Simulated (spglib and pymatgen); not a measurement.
## Rb2LiDyCl6 in Fm-3m

Space group Fm-3m (No. 225); a = b = c = 10.4707 Å, α = β = γ = 90.00°

| atom | site | symmetry | x | y | z |
|---|---|---|---|---|---|
| Rb | 8c | -43m | 0.2500 | 0.2500 | 0.2500 |
| Li | 4b | m-3m | 0.5000 | 0.5000 | 0.5000 |
| Dy | 4a | m-3m | 0.0000 | 0.0000 | 0.0000 |
| Cl | 24e | 4m.m | 0.0000 | 0.0000 | 0.2516 |

Q: What layers does a cut along (211) meet, and what is the surface unit cell?

A: Surface mesh 7.404 Å × 18.136 Å, angle 90.0°, area 134.28 Å². The stacking repeats (up to a lateral shift) every 2.137 Å. Layers (atoms within 0.1 Å grouped), per mesh:

| layer | height (Å) | atoms | formal charge | gap to next (Å) |
|---|---|---|---|---|
| 1 | 0.01 | Cl2 Dy Li Rb2 | +4 | 1.07 |
| 2 | 1.08 | Cl4 | -4 | 1.07 |

With formal charges Rb +1, Li +1, Dy +3, Cl -1: every repeat unit of whole layers carries a dipole, Tasker type III (polar); the ideal cut needs charge compensation.

The structure is the DFT-relaxed one (GGA, GGA+U or r2SCAN) of Materials Project entry mp-1113980. Analysis: spglib and pymatgen, 0.01 Å.
